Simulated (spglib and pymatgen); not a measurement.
Film: Sm5Bi3, P6₃/mcm (No. 193), a = b = 9.3659 Å, c = 6.5127 Å, α = β = 90.00°, γ = 120.00°.

Substrate: MgO, Fm-3m (No. 225), a = b = c = 4.1940 Å, α = β = γ = 90.00°; face (001).

Task: Find a small coincidence cell for low-index faces of Sm5Bi3 on MgO (001), and its misfit.

Result: This is not unique; one that fits is lattice matching after Zur and McGill, cells up to 250 Å², about 3 % in length and 1 % in angle, strain as put on the film; geometry alone, chemistry at the interface ignored.

```tsv
film face	film meshes	substrate meshes	area (Å²)	side 1 (Å)	side 2 (Å)	angle (°)	strain 1 (%)	strain 2 (%)
(001)	none	–	–	–	–	–	–	–
(100)	none	–	–	–	–	–	–	–
(110)	2	25	219.9	6.63	33.16	90.0	+1.8	+2.2
(101)	none	–	–	–	–	–	–	–
```

MgO: Structure: Materials Project mp-1265, relaxed with DFT.

Structure: Materials Project mp-1188575, relaxed with DFT. By spglib and pymatgen, symprec 0.01 Å.
